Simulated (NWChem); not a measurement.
Species: tetraantimony (Sb4); SMILES [Sb]12[Sb]3[Sb]1[Sb]23

```xyz
4

Sb     1.2132     1.2157    -0.2339
Sb     0.7232    -1.5701    -0.1276
Sb    -0.7072     0.1843     1.5717
Sb    -1.2292     0.1700    -1.2102
```
Atoms are numbered in this order, from 1.

All runs: NWChem. All runs use the structure optimised with PBE0/def2-SVP. def2 effective core potentials on Sb; no spin-orbit coupling.

Question: Predict the results for PBE0/def2-SVP (core potentials). Quantities: highest occupied level (eV); orbital gap (eV).

Answer: 
```
Item                         Value
---------------------------  -----
highest occupied level (eV)  -6.26
orbital gap (eV)              4.83
```
